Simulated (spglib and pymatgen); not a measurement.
## Ba3CeRu2O9 structure problem

A powder of Ba3CeRu2O9 is hexagonal.

Simulated powder pattern, Cu Kα, λ = 1.54184 Å (kinematic, ideal powder, no thermal factors, no anomalous dispersion; the 18 strongest lines at most, above 1 %, up to 2θ = 90°):

| 2θ (°) | I/Imax (%) |
|---|---|
| 24.94 | 23 |
| 29.67 | 69 |
| 29.95 | 100 |
| 34.90 | 7.0 |
| 39.35 | 18 |
| 42.66 | 40 |
| 46.35 | 14 |
| 50.23 | 7.0 |
| 52.48 | 6.3 |
| 53.00 | 26 |
| 53.17 | 20 |
| 56.17 | 11 |
| 62.23 | 18 |
| 64.96 | 11 |
| 70.44 | 12 |
| 85.00 | 6.9 |
| 86.12 | 7.4 |
| 86.25 | 11 |

Problem. What lattice and cell parameters give these lines?

Solution. Centring P, a = 5.967 Å, b = 5.967 Å, c = 14.820 Å, α = 90.00°, β = 90.00°, γ = 120.00°. Lines: 24.94° (1 0 -1 3), 29.67° (1 0 -1 4), 29.95° (1 1 -2 0), 34.90° (1 0 -1 5), 39.35° (2 0 -2 3), 42.66° (2 0 -2 4), 46.35° (1 0 -1 7), 50.23° (2 1 -3 3), 52.48° (1 0 -1 8), 53.00° (2 1 -3 4), 53.17° (3 0 -3 0), 56.17° (2 0 -2 7), 62.23° (2 2 -4 0), 64.96° (2 1 -3 7), 70.44° (3 1 -4 4), 85.00° (1 1 -2 12), 86.12° (3 2 -5 4), 86.25° (4 1 -5 0). The structure behind the pattern has space group P6₃/mmc (No. 194); the lines alone need not fix it.

Coordinates from mp-6301 of the Materials Project (computed, not measured). Analysis: spglib and pymatgen, 0.01 Å.
